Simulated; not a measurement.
## Hyperfine shifts in Li3Mn3O4F4 from spin-polarised DFT

How far does Mn shift the 7Li, 19F and 17O resonances of Li3Mn3O4F4 at 340 K?

Calculated with an electronic-structure code; DFT, PBEsol+U, plane-wave PAW, default files (PAW set soft_2), collinear spin, scalar-relativistic.

## (1) Set-up

It takes space group C2/m (No. 12, monoclinic). Conventional cell: a = 10.605 Å, b = 5.804 Å, c = 6.071 Å, α = 90.00°, β = 123.38°, γ = 90.00°. Nearest to Mn lie 4 O at 1.90 to 1.99 Å and 2 F at 2.33 Å. Mn has 2 O at 1.91 Å and 4 F at 2.05 Å nearest. F has 2 Li at 1.96 to 2.08 Å and 2 Mn at 2.05 to 2.33 Å nearest. Nearest to O lie 2 Mn at 1.90 Å and 2 Li at 1.97 to 2.13 Å. Nearest to O lie 3 Mn at 1.91 to 1.99 Å and 1 Li at 2.16 Å. Nearest to Li lie 2 F at 1.96 Å and 2 O at 1.97 to 2.16 Å. Farther neighbours and most contacts between anions are not listed.

The cell is a computed entry of the Materials Project; it need not be the form that is stable at ambient conditions. The atoms were relaxed beforehand at this level of theory at fixed cell, with all moments parallel.

## (2) The ferromagnetic state

With all Mn moments parallel, the spin density at each nucleus is that of the fully magnetised paramagnet. A Hubbard U holds the open shell closer to the ion than the plain functional does, which changes how much spin reaches the ligands.

input.yaml

```yaml
crystal:
  lattice:
    - [5.3025893772, -2.9018962264, 0.0]
    - [5.3025893772, 2.9018962264, 0.0]
    - [-3.3405364592, 0.0, 5.0692398705]
  atoms:
    - { symbol: Mn, position: [0.5, 0.0, 0.5], spin: 4.0 }
    - { symbol: Mn, position: [0.0, 0.5, 0.5], spin: 4.0 }
    - { symbol: Mn, position: [0.0, 0.0, 0.0], spin: 4.0 }
    - { symbol: F, position: [0.25184462, 0.7727837605, 0.7654374234] }
    - { symbol: F, position: [0.7727837605, 0.25184462, 0.7654374234] }
    - { symbol: F, position: [0.2272162395, 0.74815538, 0.2345625766] }
    - { symbol: F, position: [0.74815538, 0.2272162395, 0.2345625766] }
    - { symbol: O, position: [0.2393291134, 0.2393291134, 0.6908014067] }
    - { symbol: O, position: [0.2133568305, 0.2133568305, 0.2466375616] }
    - { symbol: O, position: [0.7866431695, 0.7866431695, 0.7533624384] }
    - { symbol: O, position: [0.7606708866, 0.7606708866, 0.3091985933] }
    - { symbol: Li, position: [0.3480943816, 0.3480943816, 0.0793567736] }
    - { symbol: Li, position: [0.0, 0.0, 0.5] }
    - { symbol: Li, position: [0.6519056184, 0.6519056184, 0.9206432264] }
magnetization:
  spin_polarized: true
kpoints:
  mp_grid: { grid: [4, 4, 4] }
scf:
  lower_state_search: "off"
  occupations: { method: fermi_dirac, width: 0.02 }
hamiltonian:
  xc: pbesol
  hubbard: [{ species: Mn, l: d, u_eff: 3.9 }]
output:
  efg:
    contact_densities: true
    quadrupole_moments_barn: { Mn: 0.33, O: -0.02558, Li: -0.0401 }
  forces: false
  write_density: true
  write_potential: true
  elf: true
  volumetric_format: npy
```

Run with:

```console
$ dft run input.yaml --threads 4 --pin off --max-ram 8192MiB --backend cpu --events-out ev --progress --plain --runs-dir out
```

Numbers of over 12 decimals in the logs are rounded to 6 here.

Log:

```text
[a pick of lines, long numbers rounded; other set-up, energy and force rows are left out]
Functional definition: PBEsol
Crystal: 14 atoms, lattice volume = 156.007 Å³
Basis set: ecut = 420 eV, 3039 PW (Γ)
Symmetry: 4 space group operations
Magnetic group: BNS 12.58 (UNI 65), of the structure as read, at distance tolerance 5.4e-5 Å
k-points: 24 of 64
Functional: x = pbesol(κ = 0.804, μ = 0.123457), c = pbesol(β = 0.046)
SCF iter   1: F=—  HF=-17735.735525 eV  |F-HF|=—  |Δ(HF+E_count)|=         —  Δρ=5.43e-1 (↑2.93e-1 ↓5.43e-1)  dr2=1.28e3  dr2_m=3.72e1  M=2.929 μB ∫|m|=2.946 μB  β_m=0.30  ethr=3.10e-3  ⟨swp⟩=6.1  Hψ=13480  notcnv=0  defer=25
preconditioner: auto → Kerker (q_TF=auto, 2.558 Å⁻¹)  [metal: Δε(μ)=0.006 eV  Ē_g=13.719 eV  σ=0.020 eV  W_gap=0.08  n_scr=54 (ndim 8)  ℏωp=25.9 eV  f_vac=0.011  D(μ)=11.83/eV (n_scr^D=138)]
SCF iter   2: F=—  HF=-17679.635257 eV  |F-HF|=—  |Δ(HF+E_count)|=    5.61e1  Δρ=1.42e-1 (↑1.42e-1 ↓1.34e-1)  dr2=6.62e1  dr2_m=1.01e0  M=12.000 μB ∫|m|=12.447 μB  β_m=0.30  ethr=3.10e-3  ⟨swp⟩=5.3  Hψ=11149  notcnv=0  defer=538
preconditioner: auto → Resta (q_TF=auto, 2.558 Å⁻¹)  ε∞=4.2  [insulator: Δε(μ)=0.352 eV  Ē_g=13.739 eV  σ=0.020 eV  W_gap=1.00  n_scr=54 (ndim 8)  ℏωp=24.5 eV  f_vac=0.002  D(μ)=0.00/eV (n_scr^D=0)  ε∞_Penn≈4.2]
SCF iter   3: F=—  HF=-17667.312790 eV  |F-HF|=—  |Δ(HF+E_count)|=    1.23e1  Δρ=8.05e-2 (↑6.98e-2 ↓8.05e-2)  dr2=1.90e1  dr2_m=7.07e-1  M=12.000 μB ∫|m|=12.622 μB  β_m=0.30  ethr=3.10e-3  ⟨swp⟩=4.0  Hψ=7805  notcnv=0  defer=460
SCF iter   4: F=—  HF=-17664.089887 eV  |F-HF|=—  |Δ(HF+E_count)|=    3.22e0  Δρ=3.93e-2 (↑2.93e-2 ↓3.93e-2)  dr2=2.74e0  dr2_m=6.77e-1  M=12.000 μB ∫|m|=12.726 μB  β_m=0.40  ethr=3.10e-3  ⟨swp⟩=3.3  Hψ=7432  notcnv=0  defer=459
SCF iter   5: F=—  HF=-17664.659151 eV  |F-HF|=—  |Δ(HF+E_count)|=   5.69e-1  Δρ=1.88e-2 (↑1.24e-2 ↓1.88e-2)  dr2=5.66e-1  dr2_m=2.21e-1  M=12.000 μB ∫|m|=12.770 μB  β_m=0.57  ethr=2.58e-3  ⟨swp⟩=2.4  Hψ=6057  notcnv=0  defer=465
SCF iter   6: F=—  HF=-17665.059322 eV  |F-HF|=—  |Δ(HF+E_count)|=   4.00e-1  Δρ=7.70e-3 (↑7.70e-3 ↓6.24e-3)  dr2=1.87e-1  dr2_m=1.66e-2  M=12.000 μB ∫|m|=12.807 μB  β_m=0.56  ethr=5.34e-4  ⟨swp⟩=3.2  Hψ=6169  notcnv=0  defer=465
SCF iter   7: F=—  HF=-17665.051235 eV  |F-HF|=—  |Δ(HF+E_count)|=   8.09e-3  Δρ=2.28e-3 (↑2.28e-3 ↓1.40e-3)  dr2=2.08e-2  dr2_m=1.30e-3  M=12.000 μB ∫|m|=12.801 μB  β_m=0.64  ethr=1.76e-4  ⟨swp⟩=2.2  Hψ=5834  notcnv=0  defer=472
SCF iter   8: F=—  HF=-17665.057013 eV  |F-HF|=—  |Δ(HF+E_count)|=   5.78e-3  Δρ=1.32e-3 (↑1.32e-3 ↓8.38e-4)  dr2=7.93e-3  dr2_m=3.30e-4  M=12.000 μB ∫|m|=12.794 μB  β_m=0.66  ethr=1.96e-5  ⟨swp⟩=2.7  Hψ=6281  notcnv=0  defer=472
SCF iter   9: F=—  HF=-17665.059709 eV  |F-HF|=—  |Δ(HF+E_count)|=   2.70e-3  Δρ=5.99e-4 (↑5.99e-4 ↓5.63e-4)  dr2=2.77e-3  dr2_m=1.27e-5  M=12.000 μB ∫|m|=12.792 μB  β_m=0.74  ethr=7.48e-6  ⟨swp⟩=2.4  Hψ=6084  notcnv=0  defer=472
SCF iter  10: F=—  HF=-17665.060686 eV  |F-HF|=—  |Δ(HF+E_count)|=   9.77e-4  Δρ=2.82e-4 (↑2.82e-4 ↓2.56e-4)  dr2=4.72e-4  dr2_m=6.12e-6  M=12.000 μB ∫|m|=12.788 μB  β_m=0.72  ethr=2.61e-6  ⟨swp⟩=2.0  Hψ=4960  notcnv=0  defer=472
SCF iter  11: F=—  HF=-17665.060924 eV  |F-HF|=—  |Δ(HF+E_count)|=   2.38e-4  Δρ=1.71e-4 (↑1.71e-4 ↓1.18e-4)  dr2=9.66e-5  dr2_m=2.16e-6  M=12.000 μB ∫|m|=12.787 μB  β_m=0.74  ethr=4.45e-7  ⟨swp⟩=2.0  Hψ=4796  notcnv=0  defer=472
SCF iter  12: F=—  HF=-17665.061124 eV  |F-HF|=—  |Δ(HF+E_count)|=   2.00e-4  Δρ=6.37e-5 (↑6.37e-5 ↓4.79e-5)  dr2=1.64e-5  dr2_m=5.02e-7  M=12.000 μB ∫|m|=12.787 μB  β_m=0.87  ethr=9.11e-8  ⟨swp⟩=2.0  Hψ=4482  notcnv=0  defer=472
SCF iter  13: F=—  HF=-17665.061139 eV  |F-HF|=—  |Δ(HF+E_count)|=   1.46e-5  Δρ=2.97e-5 (↑2.97e-5 ↓2.72e-5)  dr2=3.95e-6  dr2_m=6.32e-8  M=12.000 μB ∫|m|=12.787 μB  β_m=0.80  ethr=1.55e-8  ⟨swp⟩=2.0  Hψ=4631  notcnv=0  defer=472
SCF iter  14: F=—  HF=-17665.061140 eV  |F-HF|=—  |Δ(HF+E_count)|=   1.72e-6  Δρ=1.53e-5 (↑1.53e-5 ↓1.25e-5)  dr2=1.11e-6  dr2_m=1.82e-8  M=12.000 μB ∫|m|=12.787 μB  β_m=0.77  ethr=3.73e-9  ⟨swp⟩=2.0  Hψ=4822  notcnv=0  defer=472
SCF iter  15: F=—  HF=-17665.061141 eV  |F-HF|=—  |Δ(HF+E_count)|=   6.87e-7  Δρ=9.90e-6 (↑9.90e-6 ↓5.91e-6)  dr2=2.92e-7  dr2_m=8.32e-9  M=12.000 μB ∫|m|=12.787 μB  β_m=0.83  ethr=1.04e-9  ⟨swp⟩=2.2  Hψ=5227  notcnv=0  defer=472
SCF iter  16: F=-17665.061141 eV  HF=-17665.061141 eV  |F-HF|=2.76e-8  |Δ(HF+E_count)|=   2.47e-8  Δρ=3.97e-6 (↑3.97e-6 ↓2.96e-6)  dr2=5.79e-8  dr2_m=1.42e-9  M=12.000 μB ∫|m|=12.787 μB  ethr=9.43e-11  ⟨swp⟩=11.0  Hψ=14474  notcnv=0
SCF 1 converged in 16 iterations: F = -17665.061141 eV  dr2 = 5.79e-8
SCF converged after 16 iterations
Magnetization: 12.0000 μB (59.0000 up, 47.0000 down)
Absolute magnetization: 12.7991 μB (∫|ρ↑−ρ↓|, with the PAW one-centre terms)
Per-site moments (μB) at R_I (Å): [(3.354257, 0.783107), (3.354257, 0.783107), (3.410355, 0.786272), (0.048299, 0.807234), (0.048299, 0.807234), (0.048299, 0.807234), (0.048299, 0.807234), (-0.041027, 0.783107), (-0.102927, 0.786272), (-0.102927, 0.786272), (-0.041027, 0.783107), (0.00221515, 0.807234), (0.00211491, 0.856855), (0.00221515, 0.807234)]
Free energy (F): -17665.061141 eV
Fermi energy:    5.803538 eV
--- PAW observables at the nuclei: V_zz in 10²¹ V/m², potentials from the cell's mean, atoms counted from 1 ---
  atom   1  Mn V_zz =    -6.614175   η = 0.4817   by run symmetry: allowed   C_q = -52.7769 MHz
            electrostatic potential = -3024.044662 V   contact ρ = 87589.179683 e/Å³   contact ρ_s (e/Å³): all electrons -0.937968, valence +7.584585
  atom   2  Mn V_zz =    -6.614175   η = 0.4817   by run symmetry: allowed   C_q = -52.7769 MHz
            electrostatic potential = -3024.044662 V   contact ρ = 87589.179683 e/Å³   contact ρ_s (e/Å³): all electrons -0.937968, valence +7.584585
  atom   3  Mn V_zz =    +1.847993   η = 0.3851   by run symmetry: allowed   C_q = +14.7458 MHz
            electrostatic potential = -3023.481194 V   contact ρ = 87585.076003 e/Å³   contact ρ_s (e/Å³): all electrons -4.209914, valence +4.532455
  atom   4  F  V_zz =    +4.250310   η = 0.8080   by run symmetry: allowed
            electrostatic potential = -736.285783 V   contact ρ = 3109.457855 e/Å³   contact ρ_s (e/Å³): all electrons +0.742001, valence +0.876503
  atom   5  F  V_zz =    +4.250310   η = 0.8080   by run symmetry: allowed
            electrostatic potential = -736.285783 V   contact ρ = 3109.457855 e/Å³   contact ρ_s (e/Å³): all electrons +0.742001, valence +0.876503
  atom   6  F  V_zz =    +4.250310   η = 0.8080   by run symmetry: allowed
            electrostatic potential = -736.285783 V   contact ρ = 3109.457855 e/Å³   contact ρ_s (e/Å³): all electrons +0.742001, valence +0.876503
  atom   7  F  V_zz =    +4.250310   η = 0.8080   by run symmetry: allowed
            electrostatic potential = -736.285783 V   contact ρ = 3109.457855 e/Å³   contact ρ_s (e/Å³): all electrons +0.742001, valence +0.876503
  atom   8  O  V_zz =    -5.441650   η = 0.4514   by run symmetry: allowed   C_q = +3.3658 MHz
            electrostatic potential = -620.679933 V   contact ρ = 2143.362387 e/Å³   contact ρ_s (e/Å³): all electrons -0.021219, valence -0.094637
  atom   9  O  V_zz =    +3.881787   η = 0.8319   by run symmetry: allowed   C_q = -2.4010 MHz
            electrostatic potential = -619.629527 V   contact ρ = 2143.577027 e/Å³   contact ρ_s (e/Å³): all electrons -0.022226, valence -0.212807
  atom  10  O  V_zz =    +3.881787   η = 0.8319   by run symmetry: allowed   C_q = -2.4010 MHz
            electrostatic potential = -619.629527 V   contact ρ = 2143.577027 e/Å³   contact ρ_s (e/Å³): all electrons -0.022226, valence -0.212807
  atom  11  O  V_zz =    -5.441650   η = 0.4514   by run symmetry: allowed   C_q = +3.3658 MHz
            electrostatic potential = -620.679933 V   contact ρ = 2143.362387 e/Å³   contact ρ_s (e/Å³): all electrons -0.021219, valence -0.094637
  atom  12  Li V_zz =    -0.121496   η = 0.3516   by run symmetry: allowed   C_q = +0.1178 MHz
            electrostatic potential = -168.375342 V   contact ρ = 92.929964 e/Å³   contact ρ_s (e/Å³): all electrons +0.016713, valence +0.016611
  atom  13  Li V_zz =    -0.142535   η = 0.1764   by run symmetry: allowed   C_q = +0.1382 MHz
            electrostatic potential = -168.489076 V   contact ρ = 92.914582 e/Å³   contact ρ_s (e/Å³): all electrons +0.017783, valence +0.017685
  atom  14  Li V_zz =    -0.121496   η = 0.3516   by run symmetry: allowed   C_q = +0.1178 MHz
            electrostatic potential = -168.375342 V   contact ρ = 92.929964 e/Å³   contact ρ_s (e/Å³): all electrons +0.016713, valence +0.016611
--- Band table (eV; the first three rows and the last of 48) ---
  k-point 0 ↑: bands = ["-76.1005", "-75.5393", "-75.5322", "-45.1246", "-44.8341", "-44.8311", "-44.4594", "-44.4137", "-44.3938", "-44.3332", "-44.3092", "-44.3022", "-37.4138", "-37.4115", "-37.2940", "-17.1783", "-16.9599", "-16.9152", "-16.8951", "-12.5295", "-11.7935", "-11.2066", "-10.7741", "-1.5730", "-1.3202", "-1.1977", "-0.7648", "-0.5470", "-0.2964", "0.1105", "0.2566", "0.3128", "0.4726", "0.4813", "0.5 [...]
  k-point 1 ↑: bands = ["-76.1003", "-75.5392", "-75.5321", "-45.1241", "-44.8340", "-44.8310", "-44.4600", "-44.4139", "-44.3939", "-44.3332", "-44.3095", "-44.3024", "-37.4138", "-37.4115", "-37.2939", "-17.1528", "-16.9852", "-16.9331", "-16.8787", "-12.4555", "-11.8989", "-11.1886", "-10.7811", "-1.3714", "-1.1201", "-0.9924", "-0.6178", "-0.6005", "-0.2743", "-0.1673", "-0.0760", "0.1992", "0.3903", "0.5425", "0 [...]
  k-point 2 ↑: bands = ["-76.1001", "-75.5391", "-75.5319", "-45.1237", "-44.8339", "-44.8309", "-44.4605", "-44.4141", "-44.3939", "-44.3332", "-44.3097", "-44.3026", "-37.4137", "-37.4116", "-37.2938", "-17.1153", "-17.0224", "-16.9438", "-16.8697", "-12.3402", "-12.0426", "-11.1737", "-10.7879", "-0.9544", "-0.8216", "-0.8094", "-0.6663", "-0.4957", "-0.4459", "-0.4434", "-0.0600", "0.1169", "0.3153", "0.3583", "0 [...]
  k-point 23 ↓: bands = ["-71.7452", "-71.2510", "-71.2421", "-41.3334", "-40.5102", "-40.4306", "-40.3567", "-40.3350", "-40.3110", "-40.2817", "-39.7136", "-39.7036", "-37.4090", "-37.4069", "-37.2898", "-17.0102", "-16.8906", "-16.7691", "-16.7432", "-12.4467", "-11.9084", "-11.1311", "-10.7898", "0.0252", "0.2864", "0.4014", "0.4928", "0.7683", "0.9487", "0.9571", "1.1569", "1.2558", "1.3325", "1.5078", "1.8367", [...]
Occupation matrices written to <dir>
```

It took 9.4 s on 4 threads of Intel Xeon 6975P-C (Granite Rapids), shared host; peak memory 0.98 GiB.

The cell holds 12.00 μB on 3 Mn, so S = 2.00. The contact field is B = (2μ₀/3) μB ρ_s, 7.769 T for 1 e/Å³, and A_iso = γB/(2πS) sums over all ions. The valence part leaves out the polarisation of the shells that the files keep in the core (H has none; for Li and Na most or all inner electrons count as valence):

```
 site  atom  atoms in cell                                         links to Mn  field (T)  valence part (T)  A_iso (MHz)
Li(1)    12              2  9 Mn through links of 116 to 122° (7) and 128° (2)      0.130             0.129         1.07
Li(2)    13              1     6 Mn through links of 87 to 95° (8) and 97° (4)      0.138             0.137         1.14
    F     4              4                    bonded to 2 Mn at 2.05 to 2.33 Å       5.76              6.81          116
 O(1)     8              2                            bonded to 2 Mn at 1.90 Å     -0.165            -0.735        0.476
 O(2)     9              2                    bonded to 3 Mn at 1.91 to 1.99 Å     -0.173             -1.65        0.499
```

Spin density in the ac plane of the conventional cell at fractional y = 0.000, with atoms of Mn and O and Li within 0.2 Å of it.

Values in e/Å³, 9 rows by 16 columns, each cell a mean:
```
 1.9  0.1  0.0  0.0  0.0  0.0  0.0  0.0  0.0  0.0  0.0  0.0  0.0  0.0  0.1  2.4
 0.1  0.0  0.0  0.0  0.0  0.0  0.0  0.0  0.0  0.0  0.0  0.0  0.0 -0.1  0.1  0.3
 0.0  0.0  0.0  0.0  0.0  0.0  0.0  0.0  0.0  0.0  0.0  0.0 -0.1  0.0  0.0  0.0
 0.0  0.0  0.0  0.0  0.0  0.0  0.0  0.0  0.0  0.0  0.0  0.0  0.0  0.0  0.0  0.0
 0.0  0.0  0.0  0.0  0.0  0.0  0.0  0.0  0.0  0.0  0.0  0.0  0.0  0.0  0.0  0.0
 0.0  0.0  0.0  0.0 -0.1  0.0  0.0  0.0  0.0  0.0  0.0  0.0 -0.1  0.0  0.0  0.0
 0.0  0.0  0.0 -0.1  0.0  0.0  0.0  0.0  0.0  0.0  0.0  0.1  0.0  0.0  0.0  0.0
 0.5  0.2 -0.1  0.0  0.0  0.0  0.0  0.0  0.0  0.0  0.0  0.0  0.0  0.0  0.0  0.1
 4.1  0.3  0.0  0.0  0.0  0.0  0.0  0.0  0.0  0.0  0.0  0.0  0.0  0.0  0.1  1.9
```
Columns run along a (10.6 Å), rows up along c (6.1 Å), edges of the conventional cell, whose origin can differ from the input's. Atoms in or near the plane, at fractional coordinates: Mn at (0.00, 0.00), O at (0.24, 0.69), O at (0.21, 0.25), O at (0.79, 0.75), O at (0.76, 0.31), Li at (0.35, 0.08), Li at (0.00, 0.50), Li at (0.65, 0.92).

## (3) One ion reversed at a time

Above the ordering point the moments are not free: their couplings set the Weiss constant, which scales every shift. Reversing one ion measures these couplings, and shows at once how much of each shift that ion sends.

input.yaml: that of step 2 with these lines changed.

```diff
@@ -6,5 +6,5 @@
   atoms:
-    - { symbol: Mn, position: [0.5, 0.0, 0.5], spin: 4.0 }
-    - { symbol: Mn, position: [0.0, 0.5, 0.5], spin: 4.0 }
-    - { symbol: Mn, position: [0.0, 0.0, 0.0], spin: 4.0 }
+    - { symbol: Mn, position: [0.5, 0.0, 0.5], spin: -3.4 }
+    - { symbol: Mn, position: [0.0, 0.5, 0.5], spin: 3.4 }
+    - { symbol: Mn, position: [0.0, 0.0, 0.0], spin: 3.4 }
     - { symbol: F, position: [0.25184462, 0.7727837605, 0.7654374234] }
@@ -35,5 +35 @@
   forces: false
-  write_density: true
-  write_potential: true
-  elf: true
-  volumetric_format: npy
```

Log:

```text
[a pick of lines, long numbers rounded; other set-up, energy and force rows are left out]
[...]
atom   1  Mn V_zz =    -6.430963   η = 0.3749   by run symmetry: allowed   C_q = -51.3150 MHz
[...]
atom   2  Mn V_zz =    -6.722104   η = 0.3873   by run symmetry: allowed   C_q = -53.6381 MHz
[...]
atom   3  Mn V_zz =    +2.052492   η = 0.3684   by run symmetry: allowed   C_q = +16.3776 MHz
[...]
atom   4  F  V_zz =    +4.281826   η = 0.8032   by run symmetry: allowed
[...]
atom   5  F  V_zz =    +4.547362   η = 0.7253   by run symmetry: allowed
[...]
atom   6  F  V_zz =    +4.547362   η = 0.7253   by run symmetry: allowed
[...]
atom   7  F  V_zz =    +4.281826   η = 0.8032   by run symmetry: allowed
[...]
atom   8  O  V_zz =    -4.836819   η = 0.6625   by run symmetry: allowed   C_q = +2.9917 MHz
[...]
atom   9  O  V_zz =    +3.672671   η = 0.9481   by run symmetry: allowed   C_q = -2.2716 MHz
[...]
atom  10  O  V_zz =    +3.672671   η = 0.9481   by run symmetry: allowed   C_q = -2.2716 MHz
[...]
atom  11  O  V_zz =    -4.836819   η = 0.6625   by run symmetry: allowed   C_q = +2.9917 MHz
[...]
atom  12  Li V_zz =    -0.122365   η = 0.3512   by run symmetry: allowed   C_q = +0.1186 MHz
[...]
atom  13  Li V_zz =    -0.142540   η = 0.1802   by run symmetry: allowed   C_q = +0.1382 MHz
[...]
atom  14  Li V_zz =    -0.122365   η = 0.3512   by run symmetry: allowed   C_q = +0.1186 MHz
[...]
Occupation matrices written to <dir>
```

It took 15 s on 4 threads; peak memory 1.2 GiB.

(Part 1 of 2 ends here.)

[Logs are printed without paths, hosts, clocks, repeated set-up lines and the standing remarks that a program may print on its own settings, such as how far it seeks lower states.]

[Hosts, paths, dates, database ids (printed as entryN), source tags and the programs' standing remarks are cut or masked in the printed files.]
